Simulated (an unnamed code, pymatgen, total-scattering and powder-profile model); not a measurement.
# Polymorphs of Zn3Br by powder diffraction

Calculated pattern (pymatgen): kinematic powder X-ray diffraction, neutral independent atoms without anomalous dispersion, Lorentz-polarisation factor of an unpolarised beam without monochromator, no thermal factor.

Reference patterns for Cr Kα (mean) X-rays, λ = 2.291 Å (the strongest 22 lines at most, each phase's strongest in the range = 100):

A. Zn3Br: Pm-3m, a = 4.330 Å, 4 atoms in the cell, 5.65 g/cm³.

d 2.500 Å (100, 111), d 2.165 Å (48, 200)

B. Zn3Br: I4/mmm, a = 3.799 Å, c = 11.606 Å, 8 atoms in the cell, 5.47 g/cm³.

d 2.901 Å (42, 004), d 2.438 Å (100, 112), d 1.900 Å (23, 200)

C. Zn3Br: Fm-3m, a = 7.012 Å, 16 atoms in the cell, 5.32 g/cm³.

| 2θ (°) | d (Å) | I | hkl |
| --- | --- | --- | --- |
| 55.04 | 2.4792 | 100.0 | 220 |

All phases are invented structures, not known compounds.

Simulated profile: kinematic lines, pseudo-Voigt shape with a Gaussian part from the instrument and a Lorentzian part 0.9λ/(D cos θ) + 4ε tan θ from the sample; no absorption or asymmetry.

The scan: X-rays of λ = 0.4592 Å; 2° to 25° in steps of 0.003°; instrument width H² = U tan²θ + V tan θ + W with U = 0.000692, V = -1.12e-05, W = 0.000268 deg²; strongest peak 10000 counts, Poisson noise, background 0.5 % of it at low angle. Picked peaks:

```csv
2θ (°),height
10.627,100.0
15.052,14.4
18.462,25.3
21.349,6.6
23.900,8.1
```

**Question.** Which of the listed phases is the sample?

C (Zn3Br, Fm-3m): its lines 400 (d = 1.753 Å) at 15.05°, 422 (d = 1.431 Å) at 18.46°, 440 (d = 1.240 Å) at 21.35° and 620 (d = 1.109 Å) at 23.90° stand free of the others.

The sample is form C alone (crystallites of 200 nm and microstrain 0.001).

Measured cost of this study's runs, whether or not they are used above (Zn3Br), all on 4 threads of AMD EPYC 7B13 (Zen 3), shared host:

| program | run | level | atoms | k-mesh | cutoff | runs | wall time |
| --- | --- | --- | --- | --- | --- | --- | --- |
| pymatgen | X-ray powder pattern | – | – | – | – | 3 | 1.3 to 1.4 s each |
| unnamed code | cell relaxation | r2SCAN | 4 | 6×6×6 | 500 eV | 1 | 6.7 s |
| unnamed code | cell relaxation | r2SCAN | 4 | 8×8×8 | 500 eV | 1 | 58 s |
| unnamed code | cell relaxation | r2SCAN | 4 | 7×7×7 | 500 eV | 1 | 4.5 s |

[Logs are printed without paths, hosts, clocks, repeated set-up lines and the standing remarks that a program may print on its own settings, such as how far it seeks lower states.]

[A formula made up here can match a known compound.]
